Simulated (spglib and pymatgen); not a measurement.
Mn₃PdN: a form to analyse

```
Mn3PdN
1.0
    3.94285     0.00000     0.00000
    0.00000     3.94285     0.00000
    0.00000     0.00000     3.94285
Mn Pd N
3 1 1
Direct
  0.00000   0.50000   0.50000
  0.50000   0.00000   0.50000
  0.50000   0.50000   0.00000
  0.00000   0.00000   0.00000
  0.50000   0.50000   0.50000
```

Task: Give the reciprocal lattice vectors (with 2π) and the volume of the Brillouin zone.

Result: rows in 1/Å:
```
1.5936  0.0000  0.0000
0.0000  1.5936  0.0000
0.0000  0.0000  1.5936
```

Zone volume 4.047 Å⁻³.

Task: Reduce the Γ-centred 12×12×12 Monkhorst–Pack mesh by symmetry and time reversal: how many points are left?

Result: 84 of 1728.

Coordinates from mp-10198 of the Materials Project (computed, not measured). Worked out with spglib and pymatgen to 0.01 Å.
